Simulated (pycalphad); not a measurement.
All values are pycalphad results on the COST 507 light-alloy database (1999) (1 atm), not direct measurements. The database dates from 1999; later assessments differ in places, in temperatures and in the compounds included. Amounts are mole fractions of atoms. Kinetics are ignored, which matters at the lower temperatures.

Problem. Give the equilibrium state of Cr-47.8Mg (at.%) at 1170 K.

Solution. bcc, fraction 0.522, with <0.01 Mg at.%; liquid, fraction 0.478, with 99.99 Mg at.%.

Problem. Give the equilibrium state of Cr-47.8Mg (at.%) at 490 K.

Solution. bcc, fraction 0.522, with <0.01 Mg at.%; hcp, fraction 0.478, with >99.99 Mg at.%.
